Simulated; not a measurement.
All values below come from frozen-core CCSD(T)/cc-pVQZ // B3LYP-D3(BJ)/def2-TZVP run with an electronic-structure code.

Input for the program:
```yaml
crystal:
  periodic: [false, false, false]
  atoms:
    - { symbol: N, position_ang: [-1.149099, -0.070703, -0.039158] }
    - { symbol: C, position_ang: [0.133224, 0.572427, -0.004437] }
    - { symbol: C, position_ang: [1.248073, -0.127275, 0.045866] }
    - { symbol: O, position_ang: [2.212387, -0.774728, 0.089992] }
    - { symbol: H, position_ang: [-1.351348, -0.613239, 0.789442] }
    - { symbol: H, position_ang: [-1.293762, -0.638926, -0.862583] }
    - { symbol: H, position_ang: [0.200524, 1.652443, -0.019121] }
basis:
  gaussian: { orbitals: cc-pVQZ }
correlation:
  method: ccsd_t
```

Output:

```
Functional definition: HF
1850 factors; integrals over basis functions are off by at most 9.5e-4 eV
mean field evaluation 1: about -5625.4064 eV, gradient 3.7e1 eV
mean field evaluation 2: about -5625.4074 eV, gradient 3.7e1 eV
mean field evaluation 4: about -5628.1924 eV, gradient 4.3e0 eV
mean field evaluation 8: about -5628.2489 eV, gradient 5.1e-1 eV
mean field evaluation 16: about -5628.1913 eV, gradient 4.3e0 eV
mean field -5628.25095822 eV, -206.8344077490 hartree, gradient 2.7e-6 eV, S^2 0.000000; 0 other end points of the search recorded, 0 dependent functions left out
4 core orbitals not correlated
reference -5628.25095822 eV, -206.8344077490 hartree; 11, 11 occupied and 295, 295 virtual orbitals, 1850 factors
second order -21.77927799 eV of doubles, -0.00000000 eV of singles
cycle   1  -21.19346983 eV  change    5.9e-1 eV  update   1.2e-1
cycle   2  -21.74753414 eV  change   -5.5e-1 eV  update   4.1e-2
cycle   3  -21.89885649 eV  change   -1.5e-1 eV  update   1.9e-2
cycle   4  -21.88458107 eV  change    1.4e-2 eV  update   4.8e-3
cycle   5  -21.88243188 eV  change    2.1e-3 eV  update   2.0e-3
cycle   6  -21.88360642 eV  change   -1.2e-3 eV  update   7.1e-4
cycle   7  -21.88325505 eV  change    3.5e-4 eV  update   3.8e-4
cycle   8  -21.88312481 eV  change    1.3e-4 eV  update   1.3e-4
cycle   9  -21.88318943 eV  change   -6.5e-5 eV  update   7.8e-5
cycle  10  -21.88320122 eV  change   -1.2e-5 eV  update   2.0e-5
perturbative correction -1.05606228 eV, -0.0388095730 hartree
Total energy: -5651.19022172 eV, -207.6774101339 hartree
```

Cost: roughly 30 core-minutes.
